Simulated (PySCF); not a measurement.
Gas-phase reaction: 5 CH₄ + 2 C₂H₂ (acetylene) → 3 C₃H₈

Energies from PySCF, thermal terms from the rigid-rotor harmonic-oscillator model, ideal gas at 1 bar. Table values come from the NASA 1993 polynomials. † marks an energy on the PBE0/def2-TZVP geometry and frequencies; other levels use their own. 6-31G* has spherical d functions here. All species are closed-shell singlets.

Levels: a) BLYP/def2-TZVP†; b) ωB97X-V/def2-TZVP†; c) HF/6-31G*; d) r2SCAN/def2-TZVP†; e) LDA/def2-TZVP†.

Order the levels by the distance of their ΔH°(298 K) from the table for this reaction, closest first.

c (-13 kJ), d (-43 kJ), b (-67 kJ), a (+96 kJ), e (-193 kJ)

The table gives -397 kJ. The order holds for this reaction alone, and for the 1993 entries, some of which have been revised since.
